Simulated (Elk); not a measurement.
# Input and output of a self-consistent single point for BeBr2 (Fm-3m, 3 atoms in the cell) (Elk)

Level of theory: PBE, all-electron FP-LAPW, Elk's shipped species files, LAPW+lo basis (Elk).

Input as run:

```
tasks
  0

xctype
  20

rgkmax
  8.0

gmaxvr
  14.0

nxoapwlo
  1

stype
  0

swidth
  0.00499791

scale
  7.335765755

avec
    0.0000000000    0.7071067812    0.7071067812
    0.7071067812    0.0000000000    0.7071067812
    0.7071067812    0.7071067812    0.0000000000

sppath
  './'

atoms
  2   : nspecies
  'Be.in'   : spfname
  1   : natoms; atposl, bfcmt below
  0.0000000000  0.0000000000  0.0000000000    0.0 0.0 0.0
  'Br.in'   : spfname
  2   : natoms; atposl, bfcmt below
  0.2500000000  0.2500000000  0.2500000000    0.0 0.0 0.0
  0.7500000000  0.7500000000  0.7500000000    0.0 0.0 0.0

ngridk
  5 5 5
```

Output (repeated stretches shortened):

```
│ Elk code version 10.2.4 │

All units are atomic (Hartree, Bohr, etc.)

│ Ground-state run starting from atomic densities │

Lattice vectors :
   0.000000000       5.187169711       5.187169711
   5.187169711       0.000000000       5.187169711
   5.187169711       5.187169711       0.000000000

Unit cell volume      :    279.1395457
Brillouin zone volume :   0.8886244077

Muffin-tin inner radius fraction :   0.1000000000E-01

Nuclei treated as point charges

Species :    1 (Be)
 parameters loaded from : Be.in
 name : beryllium
 nuclear charge    :   -4.000000000
 electronic charge :    4.000000000
 atomic mass :    16428.20279
 muffin-tin radius :    1.800000000
 number of radial points in muffin-tin :    297
 atomic positions (lattice), magnetic fields (Cartesian) :
   1 :   0.00000000  0.00000000  0.00000000    0.00000000  0.00000000  0.00000000

Species :    2 (Br)
 parameters loaded from : Br.in
 name : bromine
 nuclear charge    :   -35.00000000
 electronic charge :    35.00000000
 atomic mass :    145656.0815
 muffin-tin radius :    2.400000000
 number of radial points in muffin-tin :    497
 atomic positions (lattice), magnetic fields (Cartesian) :
   1 :   0.25000000  0.25000000  0.25000000    0.00000000  0.00000000  0.00000000
   2 :  -0.25000000 -0.25000000 -0.25000000    0.00000000  0.00000000  0.00000000

Total number of atoms per unit cell :    3

Spin treatment :
 spin-unpolarised

Number of Bravais lattice symmetries :   48
Number of crystal symmetries         :   48
Crystal has inversion symmetry
Real symmetric eigensolver will be used

k-point grid :      5     5     5
k-point offset :    0.000000000       0.000000000       0.000000000
k-point set is reduced with full crystal symmetry group
Total number of k-points :       10

Muffin-tin radius times maximum |G+k| :    8.000000000
 using average radius
Maximum |G+k| for APW functions       :    3.636363636
Maximum (1/2)|G+k|²                   :    6.611570248
Maximum |G| for potential and density :    14.00000000
 potential will be trimmed for |G| > 2 gkmax
Constant for pseudocharge density :    8
Radial integration step length :    4

G-vector grid sizes :     35    35    35
Number of G-vectors :    12939

Maximum angular momentum used for
 APW functions                      :    8
 outer part of muffin-tin           :    6
 inner part of muffin-tin           :    1

Total nuclear charge    :   -74.00000000
Total core charge       :    38.00000000
Total valence charge    :    36.00000000
Total excess charge     :    0.000000000
Total electronic charge :    74.00000000

Effective Wigner radius, rₛ :   0.9656809839

Number of empty states         :   12
Total number of valence states :   30
Total number of core states    :   38

Total number of local-orbitals :   34

Exchange-correlation functional :     20     0     0
 Perdew-Burke-Ernzerhof, Phys. Rev. Lett. 77, 3865 (1996)
 gradient requirement :    1
 generalised gradient approximation (GGA)

Smearing type :    0
 Gaussian
Smearing width :   0.4997910000E-02
Effective electronic temperature (K) :    1578.215154

Mixing type :    3
 Broyden mixing, J. Phys. A: Math. Gen. 17, L317 (1984)

Kohn-Sham potential initialised from atomic data

│ Self-consistent loop started │
│ Loop number : 1 │
 total energy                :     -5242.70494710
│ Loop number : 2 │
 total energy                :     -5242.59562491
RMS change in Kohn-Sham potential (target) :    5.730507480     (  0.1000000000E-05)
Absolute change in total energy (target)   :   0.1093221957     (  0.1000000000E-03)
│ Loop number : 3 │
 total energy                :     -5235.32157322
RMS change in Kohn-Sham potential (target) :    2.861663575     (  0.1000000000E-05)
Absolute change in total energy (target)   :    7.301382232     (  0.1000000000E-03)
│ Loop number : 4 │
 total energy                :     -5230.52058314
RMS change in Kohn-Sham potential (target) :   0.9026987753     (  0.1000000000E-05)
Absolute change in total energy (target)   :    6.626335643     (  0.1000000000E-03)
│ Loop number : 5 │
 total energy                :     -5228.78246490
RMS change in Kohn-Sham potential (target) :   0.2070558791     (  0.1000000000E-05)
Absolute change in total energy (target)   :    3.394702150     (  0.1000000000E-03)
│ Loop number : 6 │
 total energy                :     -5228.28677128
RMS change in Kohn-Sham potential (target) :   0.3374785086E-01 (  0.1000000000E-05)
Absolute change in total energy (target)   :    1.344369160     (  0.1000000000E-03)
│ Loop number : 7 │
 total energy                :     -5228.16459103
RMS change in Kohn-Sham potential (target) :   0.8821050870E-02 (  0.1000000000E-05)
Absolute change in total energy (target)   :   0.4582725363     (  0.1000000000E-03)
│ Loop number : 8 │
 total energy                :     -5228.11077720
RMS change in Kohn-Sham potential (target) :   0.8111520320E-03 (  0.1000000000E-05)
Absolute change in total energy (target)   :   0.1683819691     (  0.1000000000E-03)
│ Loop number : 9 │
 total energy                :     -5228.10241008
RMS change in Kohn-Sham potential (target) :   0.4576436648E-03 (  0.1000000000E-05)
Absolute change in total energy (target)   :   0.5046260576E-01 (  0.1000000000E-03)
│ Loop number : 10 │
 total energy                :     -5228.09570688
RMS change in Kohn-Sham potential (target) :   0.4041117465E-04 (  0.1000000000E-05)
Absolute change in total energy (target)   :   0.1931885815E-01 (  0.1000000000E-03)
│ Loop number : 11 │
 total energy                :     -5228.09526531
RMS change in Kohn-Sham potential (target) :   0.1940473131E-04 (  0.1000000000E-05)
Absolute change in total energy (target)   :   0.5271279932E-02 (  0.1000000000E-03)
│ Loop number : 12 │
 total energy                :     -5228.09526864
RMS change in Kohn-Sham potential (target) :   0.1034027316E-04 (  0.1000000000E-05)
Absolute change in total energy (target)   :   0.1314487356E-02 (  0.1000000000E-03)
│ Loop number : 13 │
 total energy                :     -5228.09524337
RMS change in Kohn-Sham potential (target) :   0.6569534711E-06 (  0.1000000000E-05)
Absolute change in total energy (target)   :   0.3538965393E-03 (  0.1000000000E-03)
│ Loop number : 14 │
 total energy                :     -5228.09522521
RMS change in Kohn-Sham potential (target) :   0.3220046145E-06 (  0.1000000000E-05)
Absolute change in total energy (target)   :   0.1066356226E-03 (  0.1000000000E-03)
│ Loop number : 15 │
 total energy                :     -5228.09520572
RMS change in Kohn-Sham potential (target) :   0.1446548421E-06 (  0.1000000000E-05)
Absolute change in total energy (target)   :   0.4614982026E-04 (  0.1000000000E-03)
Convergence targets achieved

│ Loop number : 16 │

Energies :
 Fermi                       :     0.396703629180
 sum of eigenvalues          :     -3020.74147288
 electron kinetic            :      5361.26499004
 core electron kinetic       :      4884.54418211
 Coulomb                     :     -10401.4132181
 Coulomb potential           :     -8137.57859422
 nuclear-nuclear             :     -569.200566360
 electron-nuclear            :     -11526.8467092
 Hartree                     :      1694.63405751
 Madelung                    :     -6332.62392098
 xc potential                :     -244.427868693
 exchange                    :     -184.346262007
 correlation                 :     -3.60071366317
 total energy                :     -5228.09520373

Density of states at Fermi energy :    21.90395962
 (states/Hartree/unit cell)

Estimated indirect band gap :   0.6616473732E-02
 from k-point      4 to k-point      9
Estimated direct band gap   :   0.5347848700E-01
 at k-point     10

Charges :
 core                        :    38.00000000
 valence                     :    36.00000000
 interstitial                :    3.633167400
 muffin-tins (core leakage)
  species :    1 (Be)
   atom    1                 :    2.718786946     (  0.1108415542E-02)
  species :    2 (Br)
   atom    1                 :    33.82402283     (  0.2401441744E-04)
   atom    2                 :    33.82402283     (  0.2401441744E-04)
 total in muffin-tins        :    70.36683260
 total calculated charge     :    73.97674658
 total charge                :    74.00000000
 error                       :   0.2325341800E-01

│ Self-consistent loop stopped │
```

The run converged in 16 iterations. The count includes the last loop, which Elk runs after its targets are met.

The starting cell was generated: these elements placed on a structure prototype, without a prior relaxation; it need not be a known phase or ordering of this composition. Its lattice was rescaled by a random factor within 2.5 % of one. Values depend on the basis (sphere radii, cutoffs, local orbitals), which need not be converged. The run gives no clean gap (levels at the Fermi energy touch, overlap or are partly filled at this smearing), which alone does not show that the compound is a metal. The log's line on a gap gives a spacing of levels on this mesh, which the program prints for metals too.
